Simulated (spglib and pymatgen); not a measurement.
An unreduced description of a crystal follows.

```
CeHg2
1.0
   -2.81879     5.25093     1.27718
    6.71714     2.84998    -5.92682
   -5.03573    -3.22871     1.16870
Ce Hg
2 4
Direct
  0.90263   0.94162   0.81915
  0.40263   0.44162   0.81915
  0.48596   0.19162   0.98582
  0.98596   0.69162   0.98582
  0.81930   0.19162   0.65249
  0.31930   0.69162   0.65249
```

Determine the space group and list the independent atoms.

Hexagonal, point group 6/mmm, Pearson symbol hP3; the primitive cell holds 3 atoms. Sites, in one of the equivalent choices of origin:

Space group P6/mmm (No. 191); a = b = 5.0607 Å, c = 3.3969 Å, α = β = 90.00°, γ = 120.00°

```
atom  site  symmetry       x       y       z
----  ----  --------  ------  ------  ------
Ce      1a     6/mmm  0.0000  0.0000  0.0000
Hg      2d      -6m2  0.3333  0.6667  0.5000
```

Coordinates from mp-30506 of the Materials Project (computed, not measured). By spglib and pymatgen, symprec 0.01 Å.
